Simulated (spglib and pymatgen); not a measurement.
Simulated powder pattern, Co Kα, λ = 1.79026 Å (kinematic, ideal powder, no thermal factors, no anomalous dispersion; the 14 strongest lines at most, above 1 %, up to 2θ = 90°):

```
2θ (°)  I/Imax (%)
------  ----------
30.31          100
32.79           56
34.57           85
45.25           33
53.85           73
59.68           69
63.05           11
64.50           43
65.58           13
72.91          7.4
84.57           25
87.53          8.9
89.81           10
```

### Question
To which candidate does the pattern belong?
A) HgS, P6₃mc (No. 186), a = b = 4.1964 Å, c = 6.8703 Å, α = β = 90.00°, γ = 120.00°
B) Sb2S3, Pmn2₁ (No. 31), a = 3.8774 Å, b = 12.2011 Å, c = 11.2143 Å, α = β = γ = 90.00°
C) MnS, P6₃mc (No. 186), a = b = 3.9536 Å, c = 6.3425 Å, α = β = 90.00°, γ = 120.00°
D) Mn3Ge, P6₃/mmc (No. 194), a = b = 5.1778 Å, c = 4.1784 Å, α = β = 90.00°, γ = 120.00°

### Answer
C, MnS, P6₃mc (No. 186), a = b = 3.9536 Å, c = 6.3425 Å, α = β = 90.00°, γ = 120.00°

Other candidates: HgS, DFT-relaxed, Materials Project mp-973676; Mn3Ge, DFT-relaxed, Materials Project mp-1078873; Sb2S3, DFT-relaxed, Materials Project mp-1189633.

Coordinates from mp-2562 of the Materials Project (computed, not measured). (spglib and pymatgen; tolerance 0.01 Å.)
